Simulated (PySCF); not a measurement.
Gas-phase reaction: 3 CH3NH2 = (CH3)3N + 2 NH3

Energies from PySCF (xtb for GFN2), thermal terms from the rigid-rotor harmonic-oscillator model, ideal gas at 1 bar. † marks an energy on the PBE0/def2-TZVP geometry and frequencies; other levels use their own. MP2 freezes the core. All species are closed-shell singlets. B3LYP is the form with VWN-RPA correlation. MP2 isn't extrapolated to the basis-set limit; its ΔH°(298 K) is -50.8 kJ in def2-SVP and -58.2 kJ in def2-TZVPP. The harmonic model lacks anharmonicity and excited electronic states, which grow with temperature; levels with a mode under 35 cm⁻¹ are left out. Internal rotation in CH3NH2, (CH3)3N is treated as a harmonic vibration of one conformer, which makes the entropy rough.

```csv
level,"ΔE electronic, kJ","ΔH°(298 K), kJ","ΔS°(298 K), J/K","ΔG°(2500 K), kJ"
B3LYP/def2-TZVP†,-31,-37,-48,67
GFN2-xTB,-41,-46,-43,44
HF/def2-TZVP†,-24,-31,-48,73
MP2/def2-SVP†,-44,-51,-48,53
MP2/def2-TZVPP†,-52,-58,-48,46
PBE/def2-SVP,-31,-37,-47,63
PBE0/def2-TZVP,-35,-41,-48,63
ωB97X-V/def2-TZVP†,-40,-46,-48,58
```
ΔH° is lowest at MP2/def2-TZVPP† and highest at HF/def2-TZVP†. No reference value is set beside these.
